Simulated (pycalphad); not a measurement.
# Effect of Cu content in Al-Cu-Li-Mg

Computed with pycalphad from the COST 507 light-alloy database (1999), at 1 atm. The database dates from 1999; later assessments differ in places, in temperatures and in the compounds included. Not assessed as a whole: an extrapolation from subsystems, which can miss ternary compounds. Phase fractions are per mole of atoms. Diffusion is slow at the low end, where real alloys seldom reach equilibrium.

```json
[
 {"alloy": "Al-1.948Cu-0.2384Li-0.9337Mg (wt.%)", "liquidus (°C)": "___", "first solid": "fcc", "solidus (°C)": "___", "phases at 147 °C": "___"},
 {"alloy": "Al-3.831Cu-0.2358Li-0.9235Mg (wt.%)", "liquidus (°C)": "646", "first solid": "fcc", "solidus (°C)": "553", "phases at 147 °C": "fcc 0.93, SPHASE 0.04, ALCULI_T1 0.03"},
 {"alloy": "Al-14.37Cu-0.2212Li-0.8662Mg (wt.%)", "liquidus (°C)": "616", "first solid": "fcc", "solidus (°C)": "524", "phases at 147 °C": "fcc 0.79, ALCULI_TB 0.11, ALCU_THETA 0.06, SPHASE 0.04"}
]
```

**Question.** Complete the blanks.

**Answer.** 
- Al-1.948Cu-0.2384Li-0.9337Mg (wt.%), liquidus (°C): 651
- Al-1.948Cu-0.2384Li-0.9337Mg (wt.%), solidus (°C): 592
- Al-1.948Cu-0.2384Li-0.9337Mg (wt.%), phases at 147 °C: fcc 0.96, SPHASE 0.03, ALCULI_T2 0.01, ALCULI_T1 under 0.01

Database names, with the compositions (at.%) that they take in these runs: ALCULI_TB: Al 60 Cu 32 Li 8; SPHASE: Al 50 Cu 25 Mg 25; ALCULI_T1: Al 50 Cu 25 Li 25; ALCULI_T2: Al 57 Li 32 Cu 11; ALCU_THETA: Al 67 Cu 32.
